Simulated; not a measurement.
# 19F NMR of paramagnetic CrCdF6

Wanted: contact shifts and dipolar anisotropies of 19F and 113Cd in paramagnetic CrCdF6 at 320 K.

Program: an electronic-structure code. Level of theory: DFT, PBEsol+U, plane-wave PAW, default files (PAW set soft_2), collinear spin, scalar-relativistic. Results are calculated unless marked as measured.

### Step 1. The starting structure

Symmetry: R-3, No. 148, trigonal system. Conventional cell: a = 5.140 Å, b = 5.140 Å, c = 14.075 Å, α = 90.00°, β = 90.00°, γ = 120.00°. Nearest to Cd lie 6 F at 2.22 Å. Cr has 6 F at 1.83 Å nearest. Nearest to F lie 1 Cr at 1.83 Å and 1 Cd at 2.22 Å. F has 1 Cr at 1.83 Å and 1 Cd at 2.22 Å nearest. F has 1 Cr at 1.83 Å and 1 Cd at 2.22 Å nearest. Farther neighbours and most contacts between anions are not listed.

The cell is an entry of the Crystallography Open Database; it need not be the form that is stable at ambient conditions. The run's cell holds 16 atoms, a multiple of the primitive cell, so that one ion can be reversed against another. The atoms were relaxed beforehand at this level of theory at fixed cell, with all moments parallel.

### Step 2. All moments parallel

With all Cr moments parallel, the spin density at each nucleus is that of the fully magnetised paramagnet. A Hubbard U holds the open shell closer to the ion than the plain functional does, which changes how much spin reaches the ligands.

Input file input.yaml:

```yaml
crystal:
  lattice:
    - [-2.57, 4.45137058, 0.0]
    - [-10.28, 0.0, 0.0]
    - [-2.57, 1.48379019, 4.69166667]
  atoms:
    - { symbol: Cd, position: [0.5, 0.25, 0.5] }
    - { symbol: Cd, position: [0.5, 0.75, 0.5] }
    - { symbol: Cr, position: [0.0, 0.0, 0.0], spin: 2.0 }
    - { symbol: Cr, position: [0.0, 0.5, 0.0], spin: 2.0 }
    - { symbol: F, position: [0.2159217088, 0.3186531397, 0.2273522726] }
    - { symbol: F, position: [0.2159217088, 0.8186531397, 0.2273522726] }
    - { symbol: F, position: [0.637311086, 0.4597007315, 0.2273733615] }
    - { symbol: F, position: [0.637311086, 0.9597007315, 0.2273733615] }
    - { symbol: F, position: [0.9193921872, 0.1079553825, 0.2274119458] }
    - { symbol: F, position: [0.9193921872, 0.6079553825, 0.2274119458] }
    - { symbol: F, position: [0.7840782912, 0.1813468603, 0.7726477274] }
    - { symbol: F, position: [0.7840782912, 0.6813468603, 0.7726477274] }
    - { symbol: F, position: [0.362688914, 0.0402992685, 0.7726266385] }
    - { symbol: F, position: [0.362688914, 0.5402992685, 0.7726266385] }
    - { symbol: F, position: [0.0806078128, 0.3920446175, 0.7725880542] }
    - { symbol: F, position: [0.0806078128, 0.8920446175, 0.7725880542] }
magnetization:
  spin_polarized: true
kpoints:
  mp_grid: { grid: [6, 3, 5] }
scf:
  lower_state_search: "off"
  occupations: { method: fermi_dirac, width: 0.02 }
hamiltonian:
  xc: pbesol
  hubbard: [{ species: Cr, l: d, u_eff: 3.7 }]
output:
  efg: { contact_densities: true, quadrupole_moments_barn: { Cr: -0.15 } }
  forces: false
  write_density: true
  write_potential: true
  elf: true
  volumetric_format: npy
```

On the command line:

```
$ dft run input.yaml --threads 4 --pin off --max-ram 8192MiB --backend cpu --events-out ev --progress --plain --runs-dir out
```

Numbers of over 12 decimals in the logs are rounded to 6 here.

The log of the run:

```text
[a pick of lines, long numbers rounded; other set-up, energy and force rows are left out]
Functional definition: PBEsol
Crystal: 16 atoms, lattice volume = 214.691 Å³
Basis set: ecut = 420 eV, 4197 PW (Γ)
Symmetry: 4 space group operations
Magnetic group: BNS 2.4 (UNI 4), of the structure as read, at distance tolerance 6.0e-5 Å
k-points: 46 of 90
Functional: x = pbesol(κ = 0.804, μ = 0.123457), c = pbesol(β = 0.046)
SCF iter   1: F=—  HF=-32684.854478 eV  |F-HF|=—  |Δ(HF+E_count)|=         —  Δρ=9.36e-2 (↑9.36e-2 ↓7.99e-2)  dr2=5.59e1  dr2_m=5.10e-1  M=4.000 μB ∫|m|=5.242 μB  β_m=1.00  ethr=3.10e-3  ⟨swp⟩=6.0  Hψ=32548  notcnv=0  defer=52
preconditioner: auto → Kerker (q_TF=auto, 2.576 Å⁻¹)  [metal: Δε(μ)=0.008 eV  Ē_g=14.147 eV  σ=0.020 eV  W_gap=0.10  n_scr=62 (ndim 8)  ℏωp=27.8 eV  f_vac=0.147  D(μ)=11.03/eV (n_scr^D=108)]
SCF iter   2: F=—  HF=-32674.463457 eV  |F-HF|=—  |Δ(HF+E_count)|=    1.04e1  Δρ=4.44e-2 (↑4.44e-2 ↓4.02e-2)  dr2=1.82e1  dr2_m=1.35e-1  M=4.000 μB ∫|m|=5.037 μB  β_m=0.30  ethr=3.10e-3  ⟨swp⟩=3.0  Hψ=18403  notcnv=0  defer=920
SCF iter   3: F=—  HF=-32671.472043 eV  |F-HF|=—  |Δ(HF+E_count)|=    2.99e0  Δρ=2.62e-2 (↑2.62e-2 ↓2.19e-2)  dr2=7.28e0  dr2_m=1.03e-1  M=4.000 μB ∫|m|=5.008 μB  β_m=0.30  ethr=3.10e-3  ⟨swp⟩=3.0  Hψ=16313  notcnv=0  defer=920
SCF iter   4: F=—  HF=-32669.960233 eV  |F-HF|=—  |Δ(HF+E_count)|=    1.51e0  Δρ=1.35e-2 (↑1.35e-2 ↓1.26e-2)  dr2=1.31e0  dr2_m=4.23e-2  M=4.000 μB ∫|m|=5.028 μB  β_m=1.00  ethr=3.10e-3  ⟨swp⟩=2.5  Hψ=15495  notcnv=0  defer=1009
SCF iter   5: F=—  HF=-32669.706423 eV  |F-HF|=—  |Δ(HF+E_count)|=   2.54e-1  Δρ=7.71e-3 (↑7.71e-3 ↓4.27e-3)  dr2=4.46e-1  dr2_m=1.32e-2  M=4.000 μB ∫|m|=4.852 μB  β_m=0.30  ethr=8.61e-4  ⟨swp⟩=2.1  Hψ=15993  notcnv=0  defer=1009
SCF iter   6: F=—  HF=-32669.755619 eV  |F-HF|=—  |Δ(HF+E_count)|=   4.92e-2  Δρ=4.61e-3 (↑4.02e-3 ↓4.61e-3)  dr2=9.40e-2  dr2_m=5.30e-3  M=4.000 μB ∫|m|=4.838 μB  β_m=1.00  ethr=2.94e-4  ⟨swp⟩=2.6  Hψ=14117  notcnv=0  defer=1015
SCF iter   7: F=—  HF=-32669.856612 eV  |F-HF|=—  |Δ(HF+E_count)|=   1.01e-1  Δρ=2.56e-3 (↑2.23e-3 ↓2.56e-3)  dr2=4.27e-2  dr2_m=3.67e-4  M=4.000 μB ∫|m|=4.784 μB  β_m=0.30  ethr=6.18e-5  ⟨swp⟩=2.5  Hψ=15362  notcnv=0  defer=1015
SCF iter   8: F=—  HF=-32669.902571 eV  |F-HF|=—  |Δ(HF+E_count)|=   4.60e-2  Δρ=2.86e-3 (↑2.86e-3 ↓1.10e-3)  dr2=2.25e-2  dr2_m=2.77e-3  M=4.000 μB ∫|m|=4.711 μB  β_m=0.30  ethr=2.81e-5  ⟨swp⟩=2.5  Hψ=15593  notcnv=0  defer=1015
SCF iter   9: F=—  HF=-32669.927366 eV  |F-HF|=—  |Δ(HF+E_count)|=   2.48e-2  Δρ=1.94e-3 (↑1.94e-3 ↓8.73e-4)  dr2=7.82e-3  dr2_m=2.55e-3  M=4.000 μB ∫|m|=4.678 μB  β_m=0.62  ethr=1.48e-5  ⟨swp⟩=2.0  Hψ=10518  notcnv=0  defer=1015
SCF iter  10: F=—  HF=-32669.963731 eV  |F-HF|=—  |Δ(HF+E_count)|=   3.64e-2  Δρ=2.12e-3 (↑2.12e-3 ↓3.02e-4)  dr2=1.17e-2  dr2_m=2.27e-3  M=4.000 μB ∫|m|=4.567 μB  β_m=0.66  ethr=5.14e-6  ⟨swp⟩=2.4  Hψ=13141  notcnv=0  defer=1015
[...]
SCF iter  12: F=—  HF=-32669.967132 eV  |F-HF|=—  |Δ(HF+E_count)|=   1.07e-3  Δρ=2.63e-4 (↑1.18e-4 ↓2.63e-4)  dr2=3.08e-4  dr2_m=1.60e-5  M=4.000 μB ∫|m|=4.502 μB  β_m=0.91  ethr=4.99e-7  ⟨swp⟩=2.1  Hψ=14432  notcnv=0  defer=1015
SCF iter  13: F=—  HF=-32669.967183 eV  |F-HF|=—  |Δ(HF+E_count)|=   5.07e-5  Δρ=6.76e-5 (↑6.76e-5 ↓4.64e-5)  dr2=4.33e-5  dr2_m=6.85e-7  M=4.000 μB ∫|m|=4.496 μB  β_m=0.89  ethr=2.03e-7  ⟨swp⟩=2.1  Hψ=10865  notcnv=0  defer=1015
SCF iter  14: F=—  HF=-32669.967370 eV  |F-HF|=—  |Δ(HF+E_count)|=   1.87e-4  Δρ=3.50e-5 (↑2.98e-5 ↓3.50e-5)  dr2=1.54e-5  dr2_m=1.55e-7  M=4.000 μB ∫|m|=4.495 μB  β_m=0.95  ethr=2.85e-8  ⟨swp⟩=2.0  Hψ=14630  notcnv=0  defer=1015
SCF iter  15: F=—  HF=-32669.967376 eV  |F-HF|=—  |Δ(HF+E_count)|=   5.68e-6  Δρ=2.00e-5 (↑2.00e-5 ↓1.46e-5)  dr2=2.73e-6  dr2_m=8.73e-8  M=4.000 μB ∫|m|=4.495 μB  β_m=0.97  ethr=1.01e-8  ⟨swp⟩=2.0  Hψ=11723  notcnv=0  defer=1015
SCF iter  16: F=—  HF=-32669.967377 eV  |F-HF|=—  |Δ(HF+E_count)|=   1.10e-6  Δρ=1.19e-5 (↑1.19e-5 ↓7.16e-6)  dr2=6.14e-7  dr2_m=3.30e-8  M=4.000 μB ∫|m|=4.496 μB  β_m=0.99  ethr=1.80e-9  ⟨swp⟩=2.0  Hψ=14413  notcnv=0  defer=1015
SCF iter  17: F=—  HF=-32669.967377 eV  |F-HF|=—  |Δ(HF+E_count)|=   2.34e-7  Δρ=7.63e-6 (↑7.63e-6 ↓3.88e-6)  dr2=1.50e-7  dr2_m=2.11e-8  M=4.000 μB ∫|m|=4.496 μB  β_m=0.99  ethr=4.04e-10  ⟨swp⟩=2.0  Hψ=14344  notcnv=0  defer=1015
SCF iter  18: F=—  HF=-32669.967377 eV  |F-HF|=—  |Δ(HF+E_count)|=   2.70e-7  Δρ=9.20e-6 (↑9.20e-6 ↓4.95e-6)  dr2=2.93e-7  dr2_m=2.11e-8  M=4.000 μB ∫|m|=4.496 μB  β_m=1.00  ethr=6.58e-11  ⟨swp⟩=11.3  Hψ=30790  notcnv=0
SCF iter  19: F=—  HF=-32669.967378 eV  |F-HF|=—  |Δ(HF+E_count)|=   3.06e-7  Δρ=7.83e-6 (↑7.83e-6 ↓5.18e-6)  dr2=2.45e-7  dr2_m=1.22e-8  M=4.000 μB ∫|m|=4.496 μB  β_m=1.00  ethr=9.88e-11  ⟨swp⟩=2.0  Hψ=14445  notcnv=0
SCF iter  20: F=—  HF=-32669.967378 eV  |F-HF|=—  |Δ(HF+E_count)|=   2.60e-7  Δρ=8.49e-6 (↑8.49e-6 ↓8.39e-6)  dr2=4.52e-7  dr2_m=5.06e-9  M=4.000 μB ∫|m|=4.496 μB  β_m=0.86  ethr=9.88e-11  ⟨swp⟩=2.1  Hψ=14475  notcnv=0
SCF iter  21: F=-32669.967378 eV  HF=-32669.967378 eV  |F-HF|=1.22e-8  |Δ(HF+E_count)|=   2.60e-8  Δρ=2.39e-6 (↑2.32e-6 ↓2.39e-6)  dr2=4.22e-8  dr2_m=1.40e-9  M=4.000 μB ∫|m|=4.496 μB  ethr=6.58e-11  ⟨swp⟩=2.0  Hψ=26510  notcnv=0
SCF 1 converged in 21 iterations: F = -32669.967378 eV  dr2 = 4.22e-8
SCF converged after 21 iterations
Magnetization: 4.0000 μB (78.0000 up, 74.0000 down)
Absolute magnetization: 4.5185 μB (∫|ρ↑−ρ↓|, with the PAW one-centre terms)
Per-site moments (μB) at R_I (Å): [(9.414815206302162e-5, 0.917471), (9.414815206287527e-5, 0.917471), (1.653128, 0.754944), (1.653128, 0.754944), (-0.0066368, 0.754944), (-0.0066368, 0.754944), (-0.00660266, 0.754958), (-0.00660266, 0.754958), (-0.00658491, 0.755021), (-0.00658491, 0.755021), (-0.0066368, 0.754944), (-0.0066368, 0.754944), (-0.00660266, 0.754958), (-0.00660266, 0.754958), (-0.00658491, 0.755021), (-0.00658491, 0.755021)]
Free energy (F): -32669.967378 eV
Fermi energy:    3.778818 eV
--- PAW observables at the nuclei: V_zz in 10²¹ V/m², potentials from the cell's mean, atoms counted from 1 ---
  atom   1  Cd V_zz =    -0.721681   η = 0.0175   by run symmetry: allowed
            electrostatic potential = -7702.038638 V   contact ρ = 1034299.223851 e/Å³   contact ρ_s (e/Å³): all electrons +0.909392, valence +0.895214
  atom   2  Cd V_zz =    -0.721681   η = 0.0175   by run symmetry: allowed
            electrostatic potential = -7702.038638 V   contact ρ = 1034299.223851 e/Å³   contact ρ_s (e/Å³): all electrons +0.909392, valence +0.895214
  atom   3  Cr V_zz =   +11.150485   η = 0.0025   by run symmetry: allowed   C_q = -40.4426 MHz
            electrostatic potential = -2850.333647 V   contact ρ = 76149.443384 e/Å³   contact ρ_s (e/Å³): all electrons -1.849722, valence +2.330090
  atom   4  Cr V_zz =   +11.150485   η = 0.0025   by run symmetry: allowed   C_q = -40.4426 MHz
            electrostatic potential = -2850.333647 V   contact ρ = 76149.443384 e/Å³   contact ρ_s (e/Å³): all electrons -1.849722, valence +2.330090
  atom   5  F  V_zz =   +12.026466   η = 0.1279   by run symmetry: allowed
            electrostatic potential = -735.626785 V   contact ρ = 3110.153710 e/Å³   contact ρ_s (e/Å³): all electrons +0.004976, valence -0.007323
  atom   6  F  V_zz =   +12.026466   η = 0.1279   by run symmetry: allowed
            electrostatic potential = -735.626785 V   contact ρ = 3110.153710 e/Å³   contact ρ_s (e/Å³): all electrons +0.004976, valence -0.007323
  atom   7  F  V_zz =   +12.028273   η = 0.1285   by run symmetry: allowed
            electrostatic potential = -735.626866 V   contact ρ = 3110.153243 e/Å³   contact ρ_s (e/Å³): all electrons +0.005001, valence -0.007228
  atom   8  F  V_zz =   +12.028273   η = 0.1285   by run symmetry: allowed
            electrostatic potential = -735.626866 V   contact ρ = 3110.153243 e/Å³   contact ρ_s (e/Å³): all electrons +0.005001, valence -0.007228
  atom   9  F  V_zz =   +12.032235   η = 0.1271   by run symmetry: allowed
            electrostatic potential = -735.628002 V   contact ρ = 3110.152767 e/Å³   contact ρ_s (e/Å³): all electrons +0.005000, valence -0.007195
  atom  10  F  V_zz =   +12.032235   η = 0.1271   by run symmetry: allowed
            electrostatic potential = -735.628002 V   contact ρ = 3110.152767 e/Å³   contact ρ_s (e/Å³): all electrons +0.005000, valence -0.007195
  atom  11  F  V_zz =   +12.026466   η = 0.1279   by run symmetry: allowed
            electrostatic potential = -735.626785 V   contact ρ = 3110.153710 e/Å³   contact ρ_s (e/Å³): all electrons +0.004976, valence -0.007323
  atom  12  F  V_zz =   +12.026466   η = 0.1279   by run symmetry: allowed
            electrostatic potential = -735.626785 V   contact ρ = 3110.153710 e/Å³   contact ρ_s (e/Å³): all electrons +0.004976, valence -0.007323
  atom  13  F  V_zz =   +12.028273   η = 0.1285   by run symmetry: allowed
            electrostatic potential = -735.626866 V   contact ρ = 3110.153243 e/Å³   contact ρ_s (e/Å³): all electrons +0.005001, valence -0.007228
  atom  14  F  V_zz =   +12.028273   η = 0.1285   by run symmetry: allowed
            electrostatic potential = -735.626866 V   contact ρ = 3110.153243 e/Å³   contact ρ_s (e/Å³): all electrons +0.005001, valence -0.007228
  atom  15  F  V_zz =   +12.032235   η = 0.1271   by run symmetry: allowed
            electrostatic potential = -735.628002 V   contact ρ = 3110.152767 e/Å³   contact ρ_s (e/Å³): all electrons +0.005000, valence -0.007195
  atom  16  F  V_zz =   +12.032235   η = 0.1271   by run symmetry: allowed
            electrostatic potential = -735.628002 V   contact ρ = 3110.152767 e/Å³   contact ρ_s (e/Å³): all electrons +0.005000, valence -0.007195
--- Band table (eV; the first three rows and the last of 92) ---
  k-point 0 ↑: bands = ["-95.7882", "-95.7882", "-69.7344", "-69.7344", "-56.9313", "-56.9313", "-56.9312", "-56.9312", "-56.9231", "-56.9231", "-41.3949", "-41.3949", "-41.0112", "-41.0111", "-41.0102", "-41.0101", "-18.5025", "-18.3202", "-17.8432", "-17.8280", "-17.8273", "-17.8147", "-17.7894", "-17.7257", "-17.7138", "-17.6886", "-17.6428", "-17.6422", "-3.1314", "-3.1311", "-2.7402", "-2.6775", "-2.4002", "-2.4 [...]
  k-point 1 ↑: bands = ["-95.7883", "-95.7882", "-69.7344", "-69.7344", "-56.9313", "-56.9313", "-56.9312", "-56.9312", "-56.9231", "-56.9230", "-41.3949", "-41.3949", "-41.0112", "-41.0111", "-41.0102", "-41.0101", "-18.4578", "-18.3163", "-17.8569", "-17.8157", "-17.8149", "-17.8115", "-17.7701", "-17.7655", "-17.7303", "-17.6967", "-17.6560", "-17.6553", "-3.0378", "-3.0376", "-2.9049", "-2.8522", "-2.3565", "-2.3 [...]
  k-point 2 ↑: bands = ["-95.7884", "-95.7882", "-69.7344", "-69.7343", "-56.9313", "-56.9313", "-56.9312", "-56.9312", "-56.9231", "-56.9230", "-41.3949", "-41.3949", "-41.0112", "-41.0111", "-41.0102", "-41.0101", "-18.3663", "-18.3102", "-17.8683", "-17.8618", "-17.8054", "-17.7898", "-17.7890", "-17.7772", "-17.7200", "-17.7075", "-17.6832", "-17.6825", "-3.0909", "-3.0410", "-2.8180", "-2.8179", "-2.5175", "-2.3 [...]
  k-point 45 ↓: bands = ["-95.7892", "-95.7890", "-67.5665", "-67.5664", "-56.9328", "-56.9328", "-56.9327", "-56.9327", "-56.9230", "-56.9230", "-39.7588", "-39.7588", "-38.6622", "-38.6622", "-38.6597", "-38.6597", "-18.3204", "-18.2879", "-17.8587", "-17.8332", "-17.7911", "-17.7876", "-17.7643", "-17.7433", "-17.7276", "-17.7083", "-17.7055", "-17.6967", "-2.9750", "-2.9367", "-2.8216", "-2.7590", "-2.1873", "-2. [...]
Occupation matrices written to <dir>
```

The job ended after 71 s (4 threads of Arm Neoverse V1, shared host; peak memory 1.8 GiB).

The cell holds 4.00 μB on 2 Cr, so S = 1.00. The contact field is B = (2μ₀/3) μB ρ_s, 7.769 T for 1 e/Å³, and A_iso = γB/(2πS) sums over all ions. The valence part leaves out the polarisation of the shells that the files keep in the core (H has none; for Li and Na most or all inner electrons count as valence):

```
site  atom  atoms in cell                     links to Cr  field (T)  valence part (T)  A_iso (MHz)
   F     5             12        bonded to 1 Cr at 1.83 Å     0.0387           -0.0569         1.55
  Cd     1              2  6 Cr through links of 138° (6)       7.07              6.96        -67.0
```

Spin density in the ab plane at fractional z = 0.227, with atoms of F within 0.2 Å of it.

Ten even steps from '_' (-4.22 × 1e-2 e/Å³) to '@' (4.15 × 1e-2 e/Å³), each cell a mean:
```
##**++++++++==--++....++**##
**++++++++++++==++@@====**##
++==--++++++++++++****==++**
++--__**##++++++++++++++++++
++++@@##++++++++++++++++++++
++++****--==++++++++++++++++
++++++++++====++++++++++====
++++++++++++++++++++++**====
++++++++++++++++++++++####--
@@++++++++++++++++++++++----
++++++++++++++++++++++++==::
++++++++++++++**@@++++##**++
##**++++++++==--++....++**##
**++++++++++++==++@@====**##
++==--++++++++++++****==++**
++--__**##++++++++++++++++++
++++@@##++++++++++++++++++++
++++****--==++++++++++++++++
++++++++++====++++++++++====
++++++++++++++++++++++**====
++++++++++++++++++++++####--
@@++++++++++++++++++++++----
++++++++++++++++++++++++==::
++++++++++++++**@@++++##**++
```
Columns run along a (5.1 Å), rows up along b (10.3 Å). Atoms in or near the plane, at fractional coordinates: F at (0.22, 0.32), F at (0.22, 0.82), F at (0.64, 0.46), F at (0.64, 0.96), F at (0.92, 0.11), F at (0.92, 0.61).

(Continued in part 2 of 2.)

[Logs are printed without paths, hosts, clocks, repeated set-up lines and the standing remarks that a program may print on its own settings, such as how far it seeks lower states.]

[Hosts, paths, dates, database ids (printed as entryN), source tags and the programs' standing remarks are cut or masked in the printed files.]
